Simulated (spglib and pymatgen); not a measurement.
Space group P-1 (No. 2); a = 5.516 Å, b = 5.568 Å, c = 6.651 Å, α = 97.18°, β = 94.36°, γ = 107.22°

```json
[
 {"atom": "In", "site": "2i", "symmetry": "1", "x": "0.1391", "y": "0.7332", "z": "0.2214"},
 {"atom": "H", "site": "2i", "symmetry": "1", "x": "0.5804", "y": "0.6290", "z": "0.2146"},
 {"atom": "H", "site": "2i", "symmetry": "1", "x": "0.4064", "y": "0.3539", "z": "0.2602"},
 {"atom": "P", "site": "2i", "symmetry": "1", "x": "0.7655", "y": "0.1238", "z": "0.2562"},
 {"atom": "O", "site": "2i", "symmetry": "1", "x": "0.8602", "y": "0.3378", "z": "0.1177"},
 {"atom": "O", "site": "2i", "symmetry": "1", "x": "0.1780", "y": "0.1215", "z": "0.8384"},
 {"atom": "O", "site": "2i", "symmetry": "1", "x": "0.4721", "y": "0.0692", "z": "0.2534"},
 {"atom": "O", "site": "2i", "symmetry": "1", "x": "0.0841", "y": "0.7707", "z": "0.5327"},
 {"atom": "O", "site": "2i", "symmetry": "1", "x": "0.4207", "y": "0.5379", "z": "0.2684"}
]
```

Q: Generate every atomic position in the conventional cell.

A: 18 atoms, in fractional coordinates:

| atom | x | y | z |
|---|---|---|---|
| In | 0.1391 | 0.7332 | 0.2214 |
| In | 0.8609 | 0.2668 | 0.7786 |
| H | 0.4196 | 0.3710 | 0.7854 |
| H | 0.5804 | 0.6290 | 0.2146 |
| H | 0.4064 | 0.3539 | 0.2602 |
| H | 0.5936 | 0.6461 | 0.7398 |
| P | 0.2345 | 0.8762 | 0.7438 |
| P | 0.7655 | 0.1238 | 0.2562 |
| O | 0.1398 | 0.6622 | 0.8823 |
| O | 0.8602 | 0.3378 | 0.1177 |
| O | 0.1780 | 0.1215 | 0.8384 |
| O | 0.8220 | 0.8785 | 0.1616 |
| O | 0.4721 | 0.0692 | 0.2534 |
| O | 0.5279 | 0.9308 | 0.7466 |
| O | 0.0841 | 0.7707 | 0.5327 |
| O | 0.9159 | 0.2293 | 0.4673 |
| O | 0.4207 | 0.5379 | 0.2684 |
| O | 0.5793 | 0.4621 | 0.7316 |

Coordinates from mp-505551 of the Materials Project (computed, not measured). Analysis: spglib and pymatgen, 0.01 Å.
